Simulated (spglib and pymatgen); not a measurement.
LiRh3 in Imm2

```cif
data_Li2Rh6
_chemical_formula_sum 'Li2 Rh6'
_space_group_name_H-M_alt 'Imm2'
_space_group_IT_number 44
_space_group_name_Hall 'I 2 -2'
_cell_length_a 2.66060
_cell_length_b 8.58940
_cell_length_c 4.64348
_cell_angle_alpha 90.000
_cell_angle_beta 90.000
_cell_angle_gamma 90.000
loop_
_space_group_symop_operation_xyz
  'x, y, z'
  '-x, -y, z'
  '-x, y, z'
  'x, -y, z'
  'x+1/2, y+1/2, z+1/2'
  '-x+1/2, -y+1/2, z+1/2'
  '-x+1/2, y+1/2, z+1/2'
  'x+1/2, -y+1/2, z+1/2'
loop_
_atom_site_label
_atom_site_type_symbol
_atom_site_symmetry_multiplicity
_atom_site_Wyckoff_symbol
_atom_site_fract_x
_atom_site_fract_y
_atom_site_fract_z
_atom_site_occupancy
Li1 Li 2 a 0.00000 0.00000 0.98749 1
Rh1 Rh 4 d 0.00000 0.24453 0.30567 1
Rh2 Rh 2 b 0.50000 0.00000 0.49816 1
```

How many optical modes are there at Γ, of which symmetry, and which show in IR and Raman spectra?

Point group mm2, 4 atoms in the primitive cell, 12 modes. Γ = 4A1 + A2 + 3B1 + 4B2. Acoustic: A1 + B1 + B2. IR active: 3A1 + 2B1 + 3B2. Raman active: 3A1 + A2 + 2B1 + 3B2. Silent: none. (Labels as in phonopy's character tables, standard setting.)

Structure: Materials Project mp-1001787, relaxed with DFT. Worked out with spglib and pymatgen to 0.01 Å.
